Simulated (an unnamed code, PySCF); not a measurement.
Conformers of C3H8S (SMILES CCCS), B3LYP-D3(BJ)/def2-TZVP minima from an xTB search, which can miss the lowest.
Conformer 1 (charge 0, multiplicity 1, Z-matrix in Å and degrees):
```
C
H 1 1.0923
H 1 1.0938 2 106.37
C 1 1.5232 2 109.02 3 -117.50
H 4 1.0908 1 111.07 2 179.23
H 4 1.0920 5 107.05 1 -120.69
C 1 1.5275 2 110.32 3 119.00
H 7 1.0912 1 111.08 2 -58.57
H 7 1.0925 8 107.75 1 122.13
H 7 1.0925 8 107.75 9 115.92
S 4 1.8277 5 109.07 6 -112.19
H 11 1.3437 4 96.79 5 -62.41
```

Frozen-core correlation. CBS: X⁻³ extrapolation of the correlation energy, Hartree–Fock from the larger set. MP2 and its Hartree–Fock in cc-pV(Q+d)Z are density fitted. Rows in 6-31G* carry no dispersion term and start afresh at each structure (6-31G* with six Cartesian d functions).

Programs: unnamed code (Gaussian basis) for Hartree–Fock, density functionals and correlated methods; PySCF for 6-31G* rows. Each number belongs to the level named beside it.

Electronic energies of 4 conformers above conformer 1 (kcal/mol):

```csv
level,conformer 1,conformer 2,conformer 3,conformer 4
PBE/def2-TZVPP,0.00,0.24,0.73,1.20
B3LYP/6-31G*,0.00,0.57,0.65,1.28
wB97M-V/def2-TZVPP,0.00,0.06,0.63,0.90
"MP2/CBS(cc-pV(T+d)Z, cc-pV(Q+d)Z) + ΔCCSD(T)/cc-pV(D+d)Z",0.00,0.13,0.55,0.88
```

Problem. Give Boltzmann populations at 298.15 K for each level, counting each conformer once and leaving out zero-point, thermal and symmetry terms.

Solution. 
Weights exp(−E/RT) with RT = 0.5925 kcal/mol, divided by their sum:
- PBE/def2-TZVPP: 48 %, 32 %, 14 %, 6 %
- B3LYP/6-31G*: 54 %, 21 %, 18 %, 6 %
- wB97M-V/def2-TZVPP: 40 %, 37 %, 14 %, 9 %
- MP2/CBS(cc-pV(T+d)Z, cc-pV(Q+d)Z) + ΔCCSD(T)/cc-pV(D+d)Z: 41 %, 33 %, 16 %, 9 %
The share of conformer 1 runs from 40 to 54 % over these levels.

The unnamed code is a quantum-chemistry and plane-wave program.
